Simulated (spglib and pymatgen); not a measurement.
Space group Ima2 (No. 46); a = 16.8067 Å, b = 6.1502 Å, c = 6.0000 Å, α = β = γ = 90.00°

```tsv
atom	site	symmetry	x	y	z
Ba	8c	1	0.1092	0.5147	0.0202
In	4b	m..	0.2500	0.4367	0.4942
In	4a	..2	0.0000	0.0000	0.0249
O	4b	m..	0.2500	0.3663	0.1525
O	8c	1	0.6371	0.0512	0.0462
O	8c	1	0.0077	0.2542	0.2712
```

Problem. Decompose the zone-centre vibrations into irreducible representations and say which are IR or Raman active.

Solution. Point group mm2, 18 atoms in the primitive cell, 54 modes. Γ = 14A1 + 12A2 + 13B1 + 15B2. Acoustic: A1 + B1 + B2. IR active: 13A1 + 12B1 + 14B2. Raman active: 13A1 + 12A2 + 12B1 + 14B2. Silent: none. (Labels as in phonopy's character tables, standard setting.)

Structure: Materials Project mp-20546, relaxed with DFT. By spglib and pymatgen, symprec 0.01 Å.
